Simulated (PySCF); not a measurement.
Delta-SCF ions had no search for a lower state. Excitations are Tamm–Dancoff values on a coarser integration grid. The basis has no diffuse functions, so Rydberg states are missing or too high.

Z-matrix (Å, degrees):
```
N
C 1 1.2602
O 2 1.3458 1 122.86
H 3 0.9715 2 106.19 1 -0.55
H 2 1.0953 1 126.26 3 179.97
C 1 1.4613 2 117.37 5 1.06
H 6 1.0938 1 107.68 2 -119.47
H 6 1.1001 7 107.70 1 -120.37
N 6 1.4469 7 107.93 8 -116.60
H 9 1.0151 6 109.62 7 -178.71
H 9 1.0154 10 106.35 6 -118.12
```
Charge 0, multiplicity 1.

### Question
Estimate the S1 excitation (TDA), vertical ionisation energy (Delta-SCF) and dipole moment that PySCF with r2SCAN-D4/def2-TZVP returns for this input.

### Answer

```
Item                                      Value
--------------------------------------  -------
S1 excitation (TDA)                     5.71 eV
vertical ionisation energy (Delta-SCF)  9.10 eV
dipole moment                            0.83 D
```
